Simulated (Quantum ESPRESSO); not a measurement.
Rb2NaGaCl6, space group Fm-3m (No. 225):

```
CELL_PARAMETERS angstrom
      0.00000     5.17890     5.17890
      5.17890     0.00000     5.17890
      5.17890     5.17890     0.00000
ATOMIC_POSITIONS crystal
  Rb 0.75000 0.75000 0.75000
  Rb 0.25000 0.25000 0.25000
  Na 0.50000 0.50000 0.50000
  Ga 0.00000 0.00000 0.00000
  Cl 0.76834 0.23166 0.23166
  Cl 0.23166 0.76834 0.76834
  Cl 0.23166 0.76834 0.23166
  Cl 0.76834 0.23166 0.76834
  Cl 0.23166 0.23166 0.76834
  Cl 0.76834 0.76834 0.23166
```
The cell comes from the Materials Project (a computed structure). It is Rb2NaGaCl6 in Fm-3m; whether this form has been observed was not checked. Stability against distortions was not tested.

```tsv
site	Wyckoff letter	site symmetry
Rb	c	-43m
Na	b	m-3m
Ga	a	m-3m
Cl	e	4mm
```

Cores are frozen. Against all-electron runs on small test molecules, this scheme's |Vzz| missed by −3 to −9 % on Cl.

Where does symmetry force the field gradient to vanish or to be axial, and what does a PBE PAW density (pw.x of a modified build of Quantum ESPRESSO, JTH datasets) with the all-electron reconstruction of Petrilli and co-workers give?


| site | by symmetry | Vzz (a.u.) | η_Q |
|---|---|---|---|
| Rb | vanishes (cubic site) | 0 | – |
| Na | vanishes (cubic site) | 0 | – |
| Ga | vanishes (cubic site) | 0 | – |
| Cl | axial, η = 0 (an axis of order 3 or more) | 1.434 | 0.00 |
